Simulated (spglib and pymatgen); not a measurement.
Pr$_{2}$Ni$_{2}$I: a form to analyse

This cell was written in a non-standard basis with a shifted origin.

```yaml
crystal:
  lattice:
    - [1.35556, -3.82788, -0.40079]
    - [-14.50428, -11.89214, 2.20546]
    - [-1.95240, 1.80748, -3.09387]
  atoms:
    - { symbol: I, position: [0.74614, 0.91260, 0.88552] }
    - { symbol: I, position: [0.41281, 0.41260, 0.71885] }
    - { symbol: Ni, position: [0.24738, 0.66198, 0.13614] }
    - { symbol: Ni, position: [0.91157, 0.66322, 0.46823] }
    - { symbol: Ni, position: [0.24490, 0.16322, 0.63490] }
    - { symbol: Ni, position: [0.91405, 0.16198, 0.96947] }
    - { symbol: Pr, position: [0.37070, 0.76699, 0.69780] }
    - { symbol: Pr, position: [0.37070, 0.26699, 0.19780] }
    - { symbol: Pr, position: [0.78826, 0.05821, 0.40658] }
    - { symbol: Pr, position: [0.78826, 0.55821, 0.90658] }
```

### Question
Find the space group, the conventional cell and the occupied Wyckoff positions.

### Answer
Hexagonal, point group 6/mmm, Pearson symbol hP10; the primitive cell holds 10 atoms. Sites, in one of the equivalent choices of origin:

Space group P6₃/mmc (No. 194); a = 4.0806 Å, b = 4.0806 Å, c = 17.5131 Å, α = 90.00°, β = 90.00°, γ = 120.00°

| atom | site | symmetry | x | y | z |
|---|---|---|---|---|---|
| Pr | 4e | 3m. | 0.0000 | 0.0000 | 0.1044 |
| Ni | 4f | 3m. | 0.3333 | 0.6667 | 0.0006 |
| I | 2d | -6m2 | 0.6667 | 0.3333 | 0.2500 |

The structure is the DFT-relaxed one (GGA, GGA+U or r2SCAN) of Materials Project entry mp-568506. Worked out with spglib and pymatgen to 0.01 Å.
